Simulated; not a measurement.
DFT, PBE, plane waves, the program's default PAW files: CuH4(OF)2, atoms displaced (from the phase in space group 12, mp-632759) (H4O2F2Cu), 9 atoms, spin-polarised from a ferromagnetic start (1 μB on Cu). Basis and mesh were picked for this test and aren't claimed converged.

| Quantity | Result |
|---|---|
| cell | 5.01, 5.01, 3.38 Å; 104, 104, 94.2° |
| distance to the nearest atom | 0.98 to 1.86 Å |
| task | single point |
| k mesh | 4×4×6 |
| hamiltonian.xc | pbe |
| kind of files | paw |
| scf.occupations.method | fermi_dirac |
| scf.occupations.width | 0.05 eV |
| output.forces | true |
| magnetization.spin_polarized | true |
| binding of workers (--pin) | off |
| k-point pools (--kpoint-pools) | 1 |
| memory maximum (--max-ram) | 8GiB |
| accuracy | medium (default) |
| basis.precision | auto (default) |
| basis.xc_grid | 2 (default) |
| scf.eigensolver.kind | auto (default) |
| scf.mixing.algorithm | auto (default) |
| scf.mixing.preconditioner | auto (default) |
| scf.convergence.dr2_threshold | 1e-07 (default) |
| scf.lower_state_search | light (default) |
| k-points after symmetry (for each spin) | 52 |
| bands at the start | 34 |
| electrons | 49 |
| plane waves at Γ | 1555 |
| cutoff (eV) | 420 |
| FFT grid | 36×36×24 |
| symmetry operations | 1 |

One run each. The counts of a restarted run leave out the earlier run.

All on 4 threads. Base settings, kept where nothing else is said: earlier_run = none (default) (scf.initial_density.chi_scale, scf.initial_density.normalization, checkpoint.read, checkpoint.density_extrapolation, kpoints.initial_grid not set). The settings tried:
- checkpoint.read = first.ck, earlier_run = first_atom_moved_ang=0.1 orbitals_saved=false
- checkpoint.read = first.ck, earlier_run = first_atom_moved_ang=0.1 orbitals_saved=false, checkpoint.density_extrapolation = none
- kpoints.initial_grid = auto
- checkpoint.read = first.ck, earlier_run = first_atom_moved_ang=0 orbitals_saved=false kpoints.mp_grid.grid=2×2×3
- scf.initial_density.chi_scale = 0.1
- checkpoint.read = first.ck, earlier_run = first_atom_moved_ang=0.3 orbitals_saved=false
- checkpoint.read = first.ck, earlier_run = first_atom_moved_ang=0.03 orbitals_saved=true, checkpoint.density_extrapolation = none
- checkpoint.read = first.ck, earlier_run = first_atom_moved_ang=0 orbitals_saved=true scf.convergence.dr2_threshold=0.001
- checkpoint.read = first.ck, earlier_run = first_atom_moved_ang=0.1 orbitals_saved=false, checkpoint.density_extrapolation = follow_atoms
- checkpoint.read = first.ck, earlier_run = first_atom_moved_ang=0 orbitals_saved=false scf.convergence.dr2_threshold=0.001
- the base settings
- scf.initial_density.chi_scale = 0, scf.initial_density.normalization = cell
- checkpoint.read = first.ck, earlier_run = first_atom_moved_ang=0.03 orbitals_saved=false
- checkpoint.read = first.ck, earlier_run = first_atom_moved_ang=0 orbitals_saved=false hamiltonian.xc=lda

Problem. Which settings need the fewest SCF iterations (all cycles of the run, searches included), which the most, and do any fail to converge?

Solution. Fewest SCF iterations (all cycles of the run, searches included), with those close behind: checkpoint.read = first.ck, earlier_run = first_atom_moved_ang=0 orbitals_saved=false kpoints.mp_grid.grid=2×2×3 (6); checkpoint.read = first.ck, earlier_run = first_atom_moved_ang=0 orbitals_saved=false scf.convergence.dr2_threshold=0.001 (7); checkpoint.read = first.ck, earlier_run = first_atom_moved_ang=0 orbitals_saved=true scf.convergence.dr2_threshold=0.001 (7); checkpoint.read = first.ck, earlier_run = first_atom_moved_ang=0.03 orbitals_saved=false (8); checkpoint.read = first.ck, earlier_run = first_atom_moved_ang=0.03 orbitals_saved=true, checkpoint.density_extrapolation = none (8); checkpoint.read = first.ck, earlier_run = first_atom_moved_ang=0.1 orbitals_saved=false, checkpoint.density_extrapolation = none (9). Most among those that reach the base run's result: kpoints.initial_grid = auto (24). All converged.

| setting | SCF iterations (all cycles of the run, searches included) | applications of H to a band | end |
|---|---|---|---|
| checkpoint.read = first.ck, earlier_run = first_atom_moved_ang=0 orbitals_saved=false kpoints.mp_grid.grid=2×2×3 | 6 | 63055 | converged |
| checkpoint.read = first.ck, earlier_run = first_atom_moved_ang=0 orbitals_saved=false scf.convergence.dr2_threshold=0.001 | 7 | 66623 | converged |
| checkpoint.read = first.ck, earlier_run = first_atom_moved_ang=0 orbitals_saved=true scf.convergence.dr2_threshold=0.001 | 7 | 56270 | converged |
| checkpoint.read = first.ck, earlier_run = first_atom_moved_ang=0.03 orbitals_saved=false | 8 | 68695 | converged |
| checkpoint.read = first.ck, earlier_run = first_atom_moved_ang=0.03 orbitals_saved=true, checkpoint.density_extrapolation = none | 8 | 55083 | converged |
| checkpoint.read = first.ck, earlier_run = first_atom_moved_ang=0.1 orbitals_saved=false, checkpoint.density_extrapolation = none | 9 | 65694 | converged |
| checkpoint.read = first.ck, earlier_run = first_atom_moved_ang=0.1 orbitals_saved=false | 10 | 84773 | converged |
| checkpoint.read = first.ck, earlier_run = first_atom_moved_ang=0.1 orbitals_saved=false, checkpoint.density_extrapolation = follow_atoms | 10 | 84801 | converged |
| checkpoint.read = first.ck, earlier_run = first_atom_moved_ang=0 orbitals_saved=false hamiltonian.xc=lda | 10 | 82054 | converged |
| checkpoint.read = first.ck, earlier_run = first_atom_moved_ang=0.3 orbitals_saved=false | 11 | 93235 | converged |
| scf.initial_density.chi_scale = 0, scf.initial_density.normalization = cell | 15 | 96831 | converged |
| the base settings | 18 | 118217 | converged |
| scf.initial_density.chi_scale = 0.1 | 18 | 118217 | converged |
| kpoints.initial_grid = auto | 24 | 81414 | converged |

Keys are those of the program.
